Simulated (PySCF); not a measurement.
Gas-phase reaction: 2 GeH2Cl2 ⇌ 2 GeHCl + 2 Cl + H2

Energies from PySCF, thermal terms from the rigid-rotor harmonic-oscillator model, ideal gas at 1 bar. † marks an energy on the PBE0/def2-TZVP geometry and frequencies; other levels use their own. CCSD(T) freezes the core. 6-31G* has spherical d functions here. Open shells (unrestricted): Cl (multiplicity 2, electronic degeneracy 6); the rest are closed-shell singlets. Spin-orbit splitting is ignored; it lowers the true energy and changes the entropy of Cl. B3LYP is the form with VWN-RPA correlation. Ge: all electrons, no relativistic terms. GeHCl: computed as isolated molecules; such fragments, hydroxides, amides, oligomers or adducts are transient or little studied in the gas. CCSD(T) isn't extrapolated to the basis-set limit; its ΔH°(298 K) is 736.1 kJ in def2-SVP and 782.4 kJ in def2-TZVPP. The harmonic model lacks anharmonicity and excited electronic states, which grow with temperature; levels with a mode under 35 cm⁻¹ are left out.

```tsv
level	ΔE electronic, kJ	ΔH°(298 K), kJ	ΔS°(298 K), J/K	ΔG°(1200 K), kJ
B3LYP/6-31G*	705	684	393	210
B3LYP/def2-TZVP†	730	708	394	232
CCSD(T)/def2-SVP†	757	736	394	260
PBE0/def2-SVP†	815	794	394	317
ωB97M-V/def2-TZVP†	800	779	394	303
```
ΔH° is lowest at B3LYP/6-31G* and highest at PBE0/def2-SVP†. No reference value is set beside these.
